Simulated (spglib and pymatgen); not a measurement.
A powder of Lu₂In is hexagonal.

Simulated powder pattern, Cu Kα, λ = 1.54184 Å (kinematic, ideal powder, no thermal factors, no anomalous dispersion; the 18 strongest lines at most, above 1 %, up to 2θ = 90°):

```json
[
 {"2θ (°)": "19.55", "I/Imax (%)": "1.4"},
 {"2θ (°)": "23.83", "I/Imax (%)": "5.5"},
 {"2θ (°)": "27.18", "I/Imax (%)": "3.8"},
 {"2θ (°)": "33.70", "I/Imax (%)": "98"},
 {"2θ (°)": "34.21", "I/Imax (%)": "100"},
 {"2θ (°)": "42.12", "I/Imax (%)": "1.5"},
 {"2θ (°)": "44.23", "I/Imax (%)": "6.0"},
 {"2θ (°)": "46.06", "I/Imax (%)": "1.2"},
 {"2θ (°)": "48.78", "I/Imax (%)": "36"},
 {"2θ (°)": "55.34", "I/Imax (%)": "1.4"},
 {"2θ (°)": "56.06", "I/Imax (%)": "8.2"},
 {"2θ (°)": "60.93", "I/Imax (%)": "37"},
 {"2θ (°)": "61.25", "I/Imax (%)": "19"},
 {"2θ (°)": "67.34", "I/Imax (%)": "28"},
 {"2θ (°)": "68.25", "I/Imax (%)": "1.6"},
 {"2θ (°)": "72.06", "I/Imax (%)": "12"},
 {"2θ (°)": "81.96", "I/Imax (%)": "16"},
 {"2θ (°)": "87.75", "I/Imax (%)": "14"}
]
```

Assign Miller indices and find the cell.

Centring P, a = b = 5.2422 Å, c = 6.5619 Å, α = β = 90.00°, γ = 120.00°. Lines: 19.55° (1 0 -1 0), 23.83° (1 0 -1 1), 27.18° (0002), 33.70° (1 0 -1 2), 34.21° (1 1 -2 0), 42.12° (2 0 -2 1), 44.23° (1 1 -2 2), 46.06° (1 0 -1 3), 48.78° (2 0 -2 2), 55.34° (2 1 -3 1), 56.06° (0004), 60.93° (2 1 -3 2), 61.25° (3 0 -3 0), 67.34° (1 1 -2 4), 68.25° (3 0 -3 2), 72.06° (2 2 -4 0), 81.96° (3 1 -4 2), 87.75° (3 0 -3 4). The structure behind the pattern has space group P6₃/mmc (No. 194); the lines alone need not fix it.

Structure: Materials Project mp-1250, relaxed with DFT. (spglib and pymatgen; tolerance 0.01 Å.)
